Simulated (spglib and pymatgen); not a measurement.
Space group I4/mmm (No. 139); a = b = 4.300 Å, c = 19.263 Å, α = β = γ = 90.00°

| atom | site | symmetry | x | y | z |
|---|---|---|---|---|---|
| Ce | 4e | 4mm | 0.0000 | 0.0000 | 0.3728 |
| P | 4e | 4mm | 0.0000 | 0.0000 | 0.0704 |
| P | 4d | -4m2 | 0.0000 | 0.5000 | 0.2500 |
| Pt | 4e | 4mm | 0.0000 | 0.0000 | 0.1928 |
| Pt | 4c | mmm. | 0.0000 | 0.5000 | 0.0000 |

### Question
Decompose the zone-centre vibrations into irreducible representations and say which are IR or Raman active.

### Answer
Point group 4/mmm, 10 atoms in the primitive cell, 30 modes. Γ = 3A1g + B1g + 4Eg + 5A2u + B2u + 6Eu. Acoustic: A2u + Eu. IR active: 4A2u + 5Eu. Raman active: 3A1g + B1g + 4Eg. Silent: B2u. (Labels as in phonopy's character tables, standard setting.)

The structure is the DFT-relaxed one (GGA, GGA+U or r2SCAN) of Materials Project entry mp-1205866. Worked out with spglib and pymatgen to 0.01 Å.
